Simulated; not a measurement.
**Relaxation of the atoms of Ca2Si (P1, 12 atoms in the cell) at several settings**

```xyz
12
Lattice="7.6055 0.0000 0.0000 0.0000 4.8322 0.0000 0.0000 0.0000 9.0219" Properties=species:S:1:pos:R:3 pbc="T T T"
Ca     2.5014     3.6865     0.5757
Ca     5.0152     1.1912     8.3923
Ca     1.2479     1.1101     5.2192
Ca     6.4180     3.5500     3.9025
Ca     0.1008     1.1898     1.6225
Ca     7.4871     3.6708     7.4568
Ca     3.5783     3.5756     6.0652
Ca     4.0297     1.2046     2.9782
Si     5.6625     1.2517     5.4360
Si     1.9170     3.6418     3.4760
Si     5.7185     3.6756     0.8395
Si     1.9562     1.2452     8.1671
```

Base: PBEsol, default PAW files made with PBE. Its settings: basis.ecutwfc = 420 eV; kpoints.mp_grid.grid = 3 4 2; hamiltonian.xc = pbesol; hamiltonian.pseudopotentials = {kind: paw} (the program's default PAW files); scf.occupations.method = gaussian; scf.occupations.width = 0.05 eV. Starting volume 27.63 Å³ per atom.

Each line gives the change from the base single point and the result:

- atoms moved at random; relax: default → atoms; relax.f_tol: default → 0.03 eV/Å: pressure -1.35 GPa; largest force (vector length) 0.017 eV/Å; relaxation steps 4; free energy against the base single point -26.9 meV/atom.
- relax: default → atoms: pressure -1.37 GPa; largest force (vector length) 0.008 eV/Å; relaxation steps 4; free energy against the base single point -27.0 meV/atom.
- atoms moved at random; relax: default → atoms; relax.f_tol: default → 0.005 eV/Å: pressure -1.36 GPa; largest force (vector length) 0.002 eV/Å; relaxation steps 5; free energy against the base single point -27.0 meV/atom.

The starting cell comes from a database of computed structures (which also holds hypothetical and non-ambient phases and stackings), without a prior relaxation at this level. Its atoms were displaced at random from the sites of space group no. 62. The program's pressure includes its estimate of the finite-basis (Pulay) stress.

Keys are those of the program.
